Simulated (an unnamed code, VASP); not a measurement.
## Al2TePtSe2S (1T-PtSTe under Al2Se2, AA): VASP beside the unnamed code

Wanted: the spread between two codes on one cell, functional and k mesh. Of the first pair: The structure shown is the start of the unnamed-code relaxation below; VASP solves that cell, so the two are compared at the walk's first step.

Calculated with the unnamed code; plane waves, with VASP 6.6.1 beside it; PBE with D3(BJ).

## Step 1: Set-up

The cell holds 7 atoms: 1 Te, 1 Pt, 1 S, 2 Se and 2 Al. Cell: a = 3.801 Å, b = 3.801 Å, c = 50.829 Å, α = 90.0°, β = 90.0°, γ = 120.0°. Vacuum lies along c.

## Step 2: unnamed code: relaxation, PBE with D3(BJ)

The unnamed code runs on its default PAW (the set named soft_2) files.

The two programs are compared at the cell with which this relaxation starts, whose forces are those of its first step.

Contents of input.yaml:

```yaml
crystal:
  lattice:
    - [3.8007, 0.0, 0.0]
    - [-1.90035, 3.2915027522, 0.0]
    - [0.0, 0.0, 50.8286913136]
  atoms:
    - { symbol: Te, position: [0.6666666667, 0.3333333333, 0.4023318223] }
    - { symbol: Pt, position: [0.0, 0.0, 0.4307380104] }
    - { symbol: S, position: [0.3333333333, 0.6666666667, 0.4483349063] }
    - { symbol: Se, position: [0.3333333333, 0.6666666667, 0.508340386] }
    - { symbol: Al, position: [0.0, 0.0, 0.5291988293] }
    - { symbol: Al, position: [0.0, 0.0, 0.5768097344] }
    - { symbol: Se, position: [0.3333333333, 0.6666666667, 0.5976681777] }
  periodic: [true, true, false]
kpoints:
  mp_grid: { grid: [12, 12, 1] }
hamiltonian:
  xc: pbe
  dispersion: d3bj
scf:
  occupations: { method: fermi_dirac, width: 0.05 }
  convergence: { dr2_threshold: 1.0e-09 }
relax:
  f_tol: 0.004
  max_steps: 90
  cell: {}
output:
  write_potential: true
  write_density: true
  volumetric_format: npy
```

Started as:

```sh
$ dft run input.yaml --threads 4 --pin off --max-ram 6144MiB --backend cpu --events-out ev --progress --plain --runs-dir out
```

Numbers of over 12 decimals in the logs are rounded to 6 here.

What it wrote:

```text
Warning: relax.cell: scf.convergence.dr2_threshold = 1e-9 eV is looser than the 1.76254607896e-10 eV advised for a relaxation that steers and ends on the stress (1e-10 eV for each atom of the cell: 7, times the square of relax.cell.stress_2d_tol = 0.05 N/m over 19.9 Å (the atoms' height at the walk's start and 5 Å past either face), 2.509e-2 GPa, over a crystal's default 0.05). What an SCF threshold leaves in a stress goes as its square root, and in the free energy as the threshold itself, and one threshold admits the most on a small cell: [figures from the program's tests cut] Set scf.convergence.dr2_threshold to 1.76254607896e-10 eV or tighter. [rest of the remark cut]
Engine: dft, aarch64-unknown-linux-gnu
Pseudopotentials: kind: paw
Pseudopotential: Te, paw, valence charge 16, recommended cutoff 420 eV (normal), Te.paw
Pseudopotential: Pt, paw, valence charge 18, recommended cutoff 420 eV (normal), Pt.paw
Pseudopotential: S, paw, valence charge 6, recommended cutoff 420 eV (normal), S.paw
Pseudopotential: Se, paw, valence charge 16, recommended cutoff 420 eV (normal), Se.paw
Pseudopotential: Al, paw, valence charge 3, recommended cutoff 420 eV (normal), Al.paw
Functional definition: PBE
  parameter kappa = 0.804
  parameter beta = 0.066725
  exchange = pbe_x(kappa = kappa, mu = beta*pi^2/3)
  correlation = pbe_c(beta = beta)
Crystal: 7 atoms, lattice volume = 635.868 Å³
Basis set: ecut = 420 eV, 12445 PW (Γ), exchange–correlation on 54×54×720 points (8 copies of the dense FFT grid, shifted against one another)
Bands: 47, of which v1, the nominal top of the filled ones, is band 39 counted from 1 (38 counted from 0)
Symmetry: 6 space group operations
Space group: P3m1 (ITA 156), of the structure as read, at distance tolerance 8.6e-5 Å
k-points: 19 of 144 (time reversal used)
Non-local potential: Te, projectors of the file, l = 0: 2, l = 1: 2, l = 2: 2, l = 3: 2
Non-local potential: Pt, projectors of the file, l = 0: 3, l = 1: 2, l = 2: 2, l = 3: 1
Non-local potential: S, projectors of the file, l = 0: 2, l = 1: 2, l = 2: 2
Non-local potential: Se, projectors of the file, l = 0: 2, l = 1: 2, l = 2: 3, l = 3: 1
Non-local potential: Al, projectors of the file, l = 0: 2, l = 1: 2, l = 2: 1
PAW form: soft (Blöchl's): semilocal exchange-correlation on the pseudo side does not see the compensation charge
PAW one-centre angular grid: Te, 590 points (default); XC on 64 Gauss nodes
PAW one-centre angular grid: Pt, 590 points (default); XC on 64 Gauss nodes
PAW one-centre angular grid: S, 110 points (default); XC on 64 Gauss nodes
PAW one-centre angular grid: Se, 590 points (default); XC on 64 Gauss nodes
PAW one-centre angular grid: Al, 110 points (default); XC on 64 Gauss nodes
Initial density: superposition of atomic densities (neutral atoms: chi_scale 0, normalization atom), corrected by the library's trained network
Initial wavefunctions: pseudopotential atomic-orbital guess
Functional: x = pbe(κ = 0.804, μ = 0.219515), c = pbe(β = 0.066725)
SCF iter   1: F=—  HF=-32423.251479 eV  |F-HF|=—  |Δ(HF+E_count)|=         —  Δρ=1.59e-3  dr2=6.95e-2  ethr=1.77e-3  ⟨swp⟩=17.6  Hψ=6175  notcnv=0  defer=6
preconditioner: auto → LDOS  [insulator: Δε(μ)=0.156 eV  Ē_g=8.770 eV  σ=0.050 eV  W_gap=0.64  n_scr=48 (ndim 8)  ℏωp=9.3 eV  f_vac=0.727  D(μ)=1.31/eV (n_scr^D=8)  ε∞_Penn≈2.1  β→1.0]
SCF iter   2: F=—  HF=-32423.257958 eV  |F-HF|=—  |Δ(HF+E_count)|=   6.48e-3  Δρ=1.38e-3  dr2=8.29e-2  ethr=8.92e-5  ⟨swp⟩=4.4  Hψ=2288  notcnv=0  defer=32
SCF iter   3: F=—  HF=-32423.248429 eV  |F-HF|=—  |Δ(HF+E_count)|=   9.53e-3  Δρ=3.70e-4  dr2=3.84e-3  ethr=8.92e-5  ⟨swp⟩=3.2  Hψ=1562  notcnv=0  defer=32
SCF iter   4: F=—  HF=-32423.247822 eV  |F-HF|=—  |Δ(HF+E_count)|=   6.07e-4  Δρ=1.40e-4  dr2=7.26e-4  ethr=4.92e-6  ⟨swp⟩=3.2  Hψ=1636  notcnv=0  defer=32
SCF iter   5: F=—  HF=-32423.247755 eV  |F-HF|=—  |Δ(HF+E_count)|=   6.72e-5  Δρ=6.52e-5  dr2=1.77e-4  ethr=9.30e-7  ⟨swp⟩=2.8  Hψ=1384  notcnv=0  defer=32
SCF iter   6: F=—  HF=-32423.247742 eV  |F-HF|=—  |Δ(HF+E_count)|=   1.32e-5  Δρ=3.17e-5  dr2=5.84e-5  ethr=2.26e-7  ⟨swp⟩=2.6  Hψ=1177  notcnv=0  defer=32
SCF iter   7: F=—  HF=-32423.247716 eV  |F-HF|=—  |Δ(HF+E_count)|=   2.57e-5  Δρ=1.36e-5  dr2=4.49e-6  ethr=7.49e-8  ⟨swp⟩=2.5  Hψ=1171  notcnv=0  defer=32
[...]
Initial wavefunctions: pseudopotential atomic-orbital guess (no wavefunctions were taken with the density)
iter 1 solved again at ethr=6.93e-7 eV; its pass at ethr=3.10e-3 eV (dr2=5.40e-4 eV) is discarded
SCF iter   1: F=—  HF=-32423.856925 eV  |F-HF|=—  |Δ(HF+E_count)|=         —  Δρ=1.79e-5  dr2=3.29e-7  ethr=6.93e-7  ⟨swp⟩=5.2  Hψ=9102  notcnv=0
eigensolver tolerance schedule: the retry pair's looser diagonalisation over-reported the residual by 1641.32 of it (diagonalisation noise at 0.58 of the residual, at the tolerance the schedule requests for it); recorded, not acted on — ethr = c·dr2/N_el stays at c = 1.0e-1
SCF iter   2: F=—  HF=-32423.856933 eV  |F-HF|=—  |Δ(HF+E_count)|=   7.13e-6  Δρ=4.70e-6  dr2=2.21e-7  ethr=4.22e-10  ⟨swp⟩=5.1  Hψ=2797  notcnv=0
SCF iter   3: F=—  HF=-32423.856933 eV  |F-HF|=—  |Δ(HF+E_count)|=   6.22e-8  Δρ=2.27e-6  dr2=1.50e-7  ethr=2.83e-10  ⟨swp⟩=2.9  Hψ=1844  notcnv=0
SCF iter   4: F=—  HF=-32423.856933 eV  |F-HF|=—  |Δ(HF+E_count)|=   2.42e-8  Δρ=6.81e-7  dr2=6.21e-9  ethr=1.92e-10  ⟨swp⟩=2.8  Hψ=1378  notcnv=0
SCF iter   5: F=—  HF=-32423.856933 eV  |F-HF|=—  |Δ(HF+E_count)|=  4.87e-10  Δρ=2.70e-7  dr2=2.14e-9  ethr=7.96e-12  ⟨swp⟩=3.7  Hψ=2219  notcnv=0
SCF iter   6: F=-32423.856933 eV  HF=-32423.856933 eV  |F-HF|=4.11e-10  |Δ(HF+E_count)|=  2.80e-10  Δρ=9.83e-8  dr2=1.60e-10  ethr=1.28e-12  ⟨swp⟩=16.3  Hψ=6637  notcnv=0
SCF 9 converged in 6 iterations: F = -32423.856933 eV  dr2 = 1.60e-10
relax step   9: F+E_penalty+E_count = -32423.85693255 eV  Δ(F+E_penalty+E_count) = +7.659e-4 eV  max|allowed force component| = 4.412e-4 eV/Å  Δτ_max = 0.0000 Å  P = -0.008 N/m  Ω = 617.771 Å³  fix = [c, alpha, beta]  reactions: c -0.000 N/m  stress off target by 7.53e-3 N/m on what of the cell is left free  SCF on the basis re-selected at this cell (its energy is not comparable with the rows above)  (6 SCF iters)
basis re-selected at this cell: Δ(F+E_penalty+E_count) = +7.659e-4 eV, ΔP = -0.006 N/m vs the last step (what re-selecting the basis moved, of the pressure what is left beyond the Pulay correction that the steps carried, after the strain that the cell walked since its last selection, with what the two solves' SCF thresholds leave and, on support functions, any second-order correction that the steps lacked; it is no m [...]
WARN: The output density's exchange-correlation potential varies sharply where the density is thin. Do not read a vacuum level from v_tot or v_xc, or from such a field of the output density. On a cell that repeats whose density bears no net charge and no dipole along the vacuum's axis use v_es (v_loc + v_h of the components); under efield.dipole_correction with no amplitude use v_es + v_field, which holds any externa [...]
SCF converged after 6 iterations
Free energy (F): -32423.856933 eV
Harris-Foulkes:  -32423.856933 eV  (|F-HF|=4.11e-10)
Internal energy: -32423.856030 eV  (E = F + TS)
E sigma→0 (E₀):  -32423.856482 eV
Entropy (-TS):   -0.000902 eV (-0.129 meV/atom)
Fermi energy:    -4.696752 eV
--- Per-component energies (eV) ---
  E_band       = -2420.689118
  E_kinetic    = 1207.029822
  E_local      = -367881.554946  (includes V_loc(G=0)·N_el)
  E_nonlocal   = -1254.073861
  E_hartree    = 183248.972730
  E_xc         = -770.613340
  E_vxc        = -747.957226  (∫ρ·V_xc dr)
  E_paw        = -19473.427391  (= ΣΔE_a)
  E_vpaw       = -242.079365  (= ΣTr[D̂ρ^β])
  E_aug_tail   = -0.001175  (compensation charges beyond the density's cutoff)
  E_ewald      = 172501.828165
  E_disp       = -2.016035  (pairwise vdW)
  E_smearing   = -0.000902  (= −TS)
  E_closure    = 0.000000  (closes the sum)
  Σ components = -32423.856933   (vs F -32423.856933, Δ=0.00e0)
--- Forces (eV/Å), atoms counted from 1 ---
  atom   1  Te    -0.00000000     0.00000000    -0.00019762
  atom   2  Pt     0.00000000     0.00000000     0.00044174
  atom   3  S     -0.00000000     0.00000000     0.00010227
  atom   4  Se     0.00000000     0.00000000    -0.00024859
  atom   5  Al     0.00000000     0.00000000     0.00005984
  atom   6  Al     0.00000000     0.00000000    -0.00000182
  atom   7  Se    -0.00000000     0.00000000    -0.00015202
  max |Σ_I F_I| component: 3.79e-6 eV/Å
--- 2D stress c σ (N/m, compression-positive) ---
       -0.007527      -0.000000      -0.000000
       -0.000000      -0.007527      -0.000000
       -0.000000      -0.000000      -0.000000
  P = ½ c Tr σ = -0.0075 N/m
--- Band table (eV; the first three rows and the last of 19) ---
  k-point 0: bands = [... 35 lower, -5.9121, -5.3761, -5.3761, -5.1464, -2.4356, -2.4356, -2.2686, -1.6451, ... 4 higher]
  k-point 1: bands = [... 35 lower, -6.0077, -5.5270, -5.3923, -5.0198, -2.9791, -2.5731, -1.8292, -1.2991, ... 4 higher]
  k-point 2: bands = [... 35 lower, -6.1231, -5.6033, -5.5090, -4.9624, -3.8713, -2.8229, -1.5365, -1.2570, ... 4 higher]
  k-point 18: bands = [... 35 lower, -6.8041, -6.7772, -6.2616, -6.1969, -4.5160, -3.3075, -3.1055, -0.9712, ... 4 higher]
  the weakly bound empty levels are not read free of the cell's end (no_gap_told)
--- Relaxed structure (8 steps of the walk, 8 accepted, 1 SCFs on fresh bases) ---
  F+E_penalty+E_count = -32423.85693255 eV   max|allowed force component| = 4.412e-4 eV/Å   (the final SCF, on the basis selected at the relaxed cell)
  cell:  # Å, volume = 617.7705 Å³
    - [3.746225, 0.0, 0]
    - [-1.873112, 3.244326, 0]
    - [0, 0, 50.8286913136]
  atoms:
    - { symbol: Te, position: [0.666667, 0.333333, 0.389413] }
    - { symbol: Pt, position: [5.2867763092774935e-18, -1.3216940769962567e-17, 0.418449] }
    - { symbol: S, position: [0.333333, 0.666667, 0.442131] }
    - { symbol: Se, position: [0.333333, 0.666667, 0.512658] }
    - { symbol: Al, position: [5.286776309277494e-18, -1.3216940769962565e-17, 0.535632] }
    - { symbol: Al, position: [5.2867763092774935e-18, -1.3216940769962567e-17, 0.586077] }
    - { symbol: Se, position: [0.333333, 0.666667, 0.609063] }
```

Elapsed: 2.2 min, on 4 threads of Arm Neoverse V2, shared host; peak memory 1.3 GiB.

In the SCF lines HF is the Harris–Foulkes energy and dr2 the Hartree energy of the density residual, in eV; the loop may stop once dr2 is under the threshold and the program's other checks hold. Hψ counts applications of the Hamiltonian.

(Part 1 of 2 ends here.)

[Lines on the potential files, build, host, timing and source positions are cut from VASP's logs without a mark.]

[Logs are printed without paths, hosts, clocks, repeated set-up lines and the standing remarks that a program may print on its own settings, such as how far it seeks lower states.]

[Hosts, paths, dates, database ids (printed as entryN), source tags and the programs' standing remarks are cut or masked in the printed files.]

[VASP runs that did not converge can be left out without a line of their own.]
